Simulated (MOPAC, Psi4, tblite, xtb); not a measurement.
Two rigid molecules brought together: C3H12Si3 ··· H2 (SMILES C1[SiH2]C[SiH2]C[SiH2]1 and [H][H]), singlet. Monomers: optimised at B3LYP-D3(BJ) (def2-SVP and def2-TZVP), held rigid. Orientation: lowest of the rigid-body minima from ten starts at GFN2-xTB. Only R, the distance of the centres of mass, is varied, so the lowest point isn't the relaxed dimer.

Methods: GFN2-xTB (tblite); GFN1-xTB (xtb); AM1, restricted, heats of formation (MOPAC); SAPT0/jun-cc-pVDZ, frozen core (Psi4).

Interaction energies in kcal/mol; the last columns give the difference from SAPT0:

```json
[
 {"R / Å": "4.52", "GFN2-xTB": "-0.38", "GFN1-xTB": "-0.39", "AM1": "0.16", "SAPT0/jun-cc-pVDZ": "1.00", "GFN2-xTB − SAPT0/jun-cc-pVDZ": "-1.39", "GFN1-xTB − SAPT0/jun-cc-pVDZ": "-1.39", "AM1 − SAPT0/jun-cc-pVDZ": "-0.84"},
 {"R / Å": "4.73", "GFN2-xTB": "-0.81", "GFN1-xTB": "-0.70", "AM1": "0.29", "SAPT0/jun-cc-pVDZ": "0.39", "GFN2-xTB − SAPT0/jun-cc-pVDZ": "-1.19", "GFN1-xTB − SAPT0/jun-cc-pVDZ": "-1.08", "AM1 − SAPT0/jun-cc-pVDZ": "-0.09"},
 {"R / Å": "4.94", "GFN2-xTB": "-0.90", "GFN1-xTB": "-0.73", "AM1": "0.30", "SAPT0/jun-cc-pVDZ": "0.07", "GFN2-xTB − SAPT0/jun-cc-pVDZ": "-0.98", "GFN1-xTB − SAPT0/jun-cc-pVDZ": "-0.81", "AM1 − SAPT0/jun-cc-pVDZ": "0.23"},
 {"R / Å": "5.11", "GFN2-xTB": "-0.86", "GFN1-xTB": "-0.67", "AM1": "0.21", "SAPT0/jun-cc-pVDZ": "-0.05", "GFN2-xTB − SAPT0/jun-cc-pVDZ": "-0.82", "GFN1-xTB − SAPT0/jun-cc-pVDZ": "-0.62", "AM1 − SAPT0/jun-cc-pVDZ": "0.26"},
 {"R / Å": "5.31", "GFN2-xTB": "-0.77", "GFN1-xTB": "-0.57", "AM1": "0.10", "SAPT0/jun-cc-pVDZ": "-0.11", "GFN2-xTB − SAPT0/jun-cc-pVDZ": "-0.66", "GFN1-xTB − SAPT0/jun-cc-pVDZ": "-0.45", "AM1 − SAPT0/jun-cc-pVDZ": "0.21"},
 {"R / Å": "5.61", "GFN2-xTB": "-0.60", "GFN1-xTB": "-0.40", "AM1": "0.03", "SAPT0/jun-cc-pVDZ": "-0.13", "GFN2-xTB − SAPT0/jun-cc-pVDZ": "-0.48", "GFN1-xTB − SAPT0/jun-cc-pVDZ": "-0.28", "AM1 − SAPT0/jun-cc-pVDZ": "0.16"},
 {"R / Å": "5.97", "GFN2-xTB": "-0.43", "GFN1-xTB": "-0.26", "AM1": "0.02", "SAPT0/jun-cc-pVDZ": "-0.11", "GFN2-xTB − SAPT0/jun-cc-pVDZ": "-0.32", "GFN1-xTB − SAPT0/jun-cc-pVDZ": "-0.15", "AM1 − SAPT0/jun-cc-pVDZ": "0.12"},
 {"R / Å": "6.43", "GFN2-xTB": "-0.27", "GFN1-xTB": "-0.15", "AM1": "0.01", "SAPT0/jun-cc-pVDZ": "-0.07", "GFN2-xTB − SAPT0/jun-cc-pVDZ": "-0.20", "GFN1-xTB − SAPT0/jun-cc-pVDZ": "-0.07", "AM1 − SAPT0/jun-cc-pVDZ": "0.08"},
 {"R / Å": "7.14", "GFN2-xTB": "-0.14", "GFN1-xTB": "-0.07", "AM1": "0.00", "SAPT0/jun-cc-pVDZ": "-0.04", "GFN2-xTB − SAPT0/jun-cc-pVDZ": "-0.10", "GFN1-xTB − SAPT0/jun-cc-pVDZ": "-0.03", "AM1 − SAPT0/jun-cc-pVDZ": "0.04"},
 {"R / Å": "8.17", "GFN2-xTB": "-0.06", "GFN1-xTB": "-0.02", "AM1": "0.00", "SAPT0/jun-cc-pVDZ": "-0.02", "GFN2-xTB − SAPT0/jun-cc-pVDZ": "-0.04", "GFN1-xTB − SAPT0/jun-cc-pVDZ": "-0.01", "AM1 − SAPT0/jun-cc-pVDZ": "0.02"},
 {"R / Å": "9.44", "GFN2-xTB": "-0.02", "GFN1-xTB": "-0.01", "AM1": "0.00", "SAPT0/jun-cc-pVDZ": "-0.01", "GFN2-xTB − SAPT0/jun-cc-pVDZ": "-0.02", "GFN1-xTB − SAPT0/jun-cc-pVDZ": "0.00", "AM1 − SAPT0/jun-cc-pVDZ": "0.01"}
]
```

GFN2-xTB is furthest from SAPT0/jun-cc-pVDZ at 4.52 (-1.39 kcal/mol, below); its mean absolute difference over the points is 0.56 kcal/mol.

GFN1-xTB is furthest from SAPT0/jun-cc-pVDZ at 4.52 (-1.39 kcal/mol, below); its mean absolute difference over the points is 0.44 kcal/mol.

AM1 is furthest from SAPT0/jun-cc-pVDZ at 4.52 (-0.84 kcal/mol, below); its mean absolute difference over the points is 0.19 kcal/mol.
